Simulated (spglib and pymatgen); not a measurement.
Space group P-62m (No. 189); a = b = 7.817 Å, c = 5.312 Å, α = β = 90.00°, γ = 120.00°

```json
[
 {"atom": "Ti", "site": "4h", "symmetry": "3..", "x": "0.3333", "y": "0.6667", "z": "0.2603"},
 {"atom": "Ti", "site": "3g", "symmetry": "m2m", "x": "0.7506", "y": "0.7506", "z": "0.5000"},
 {"atom": "Ti", "site": "3f", "symmetry": "m2m", "x": "0.2387", "y": "0.2387", "z": "0.0000"},
 {"atom": "Ga", "site": "3g", "symmetry": "m2m", "x": "0.3867", "y": "0.3867", "z": "0.5000"},
 {"atom": "Sb", "site": "3f", "symmetry": "m2m", "x": "0.0000", "y": "0.3979", "z": "0.0000"}
]
```

List the spots of the zero-order Laue zone for the beam along [210].

one of each Friedel pair, out to 0.75 1/Å (kinematic intensities, thin crystal, no double diffraction; above 0.5 % of the strongest):

| hkl | g (1/Å) | d (Å) | I (%) |
|---|---|---|---|
| 001 | 0.188 | 5.312 | 5.3 |
| 1 -2 0 | 0.256 | 3.908 | 5.7 |
| 1 -2 1 | 0.318 | 3.148 | 5.8 |
| 1 -2 -1 | 0.318 | 3.148 | 5.8 |
| 002 | 0.376 | 2.656 | 100 |
| 1 -2 2 | 0.455 | 2.197 | 63 |
| 1 -2 -2 | 0.455 | 2.197 | 63 |
| 2 -4 0 | 0.512 | 1.954 | 1.0 |
| 2 -4 1 | 0.545 | 1.834 | 11 |
| 2 -4 -1 | 0.545 | 1.834 | 11 |
| 003 | 0.565 | 1.771 | 3.5 |
| 1 -2 3 | 0.620 | 1.613 | 2.1 |
| 1 -2 -3 | 0.620 | 1.613 | 2.1 |
| 2 -4 2 | 0.635 | 1.574 | 18 |
| 2 -4 -2 | 0.635 | 1.574 | 18 |
| 004 | 0.753 | 1.328 | 78 |

Coordinates from mp-1217250 of the Materials Project (computed, not measured). Analysis: spglib and pymatgen, 0.01 Å.
